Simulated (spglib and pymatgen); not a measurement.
Total pair distribution g(r) of the ideal crystal, all pairs weighted alike, broadened by a Gaussian of σ = 0.08 Å:

```
r (Å) | g(r)
      2.1 |  0.00
      2.2 |  0.01
      2.3 | # 0.22
      2.4 | ######### 1.46
      2.5 | ############# 2.01
      2.6 | #### 0.58
      2.7 |  0.04
      2.8 |  0.05
      2.9 | ####### 1.07
      3.0 | ############################## 4.79
      3.1 | ############################ 4.52
      3.2 | ###### 0.89
      3.3 |  0.05
      3.4 | ## 0.37
      3.5 | ############ 1.91
      3.6 | ############# 2.07
      3.7 | ### 0.47
      3.8 |  0.02
      3.9 |  0.00
      4.0 |  0.01
      4.1 | ## 0.26
      4.2 | ############## 2.16
      4.3 | ######################### 3.94
      4.4 | ########## 1.60
      4.5 | # 0.15
      4.6 |  0.00
      4.7 |  0.01
      4.8 | # 0.16
      4.9 | ###### 1.00
      5.0 | ########## 1.56
      5.1 | ###### 0.94
      5.2 | ########## 1.57
      5.3 | ########### 1.69
      5.4 | #### 0.58
      5.5 | ####### 1.16
      5.6 | ########## 1.59
      5.7 | ### 0.47
      5.8 |  0.03
      5.9 |  0.07
      6.0 | #### 0.68
```

Problem. Pick the candidate that matches the pair distribution.
A. La2TeI2, R-3m, hexagonal axes (No. 166), a = b = 4.5669 Å, c = 33.3111 Å, α = β = 90.00°, γ = 120.00°
B. LaSiI, P-3m1 (No. 164), a = b = 4.2412 Å, c = 12.1089 Å, α = β = 90.00°, γ = 120.00°
C. La2PI2, P-3m1 (No. 164), a = b = 4.3406 Å, c = 11.0718 Å, α = β = 90.00°, γ = 120.00°
D. La2Cu2I, P-6m2 (No. 187), a = b = 4.2874 Å, c = 8.6764 Å, α = β = 90.00°, γ = 120.00°

Solution. D, La2Cu2I, P-6m2 (No. 187), a = b = 4.2874 Å, c = 8.6764 Å, α = β = 90.00°, γ = 120.00°

Other candidates: La2TeI2, DFT-relaxed, Materials Project mp-543029; LaSiI, DFT-relaxed, Materials Project mp-1206265; La2PI2, DFT-relaxed, Materials Project mp-571647.

Structure: Materials Project mp-1207003, relaxed with DFT. By spglib and pymatgen, symprec 0.01 Å.
